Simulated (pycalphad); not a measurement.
**Freezing of Mg-Zn alloys with rising Zn**

Source of the numbers: pycalphad with the COST 507 light-alloy database (1999); pressure 1 atm. These are 1990s assessments: newer ones move some temperatures and phases. Amounts are mole fractions of atoms.

Scheil-Gulliver runs (no diffusion in the solid, steps of 2 K) beside full equilibrium.

```
alloy             liquidus (K)  Scheil, half solid (K)  Scheil, 80 % solid (K)  Scheil, invariant end (K)  liquid left at that end  equilibrium solidus (K)
----------------  ------------  ----------------------  ----------------------  -------------------------  -----------------------  -----------------------
Mg-10.9Zn (at.%)           829                     729    at the invariant end                        614                     0.33                      614
Mg-21.8Zn (at.%)           713    at the invariant end    at the invariant end                        614                     0.69                      614
Mg-32.7Zn (at.%)           [?]    at the invariant end    at the invariant end                        614                      [?]                      614
Mg-87.2Zn (at.%)           734    at the invariant end    at the invariant end                        640                     0.67                      640
```

Task: Some entries are withheld; supply them.

Result: 
- Mg-32.7Zn (at.%), liquidus (K): 659
- Mg-32.7Zn (at.%), liquid left at that end: 0.87
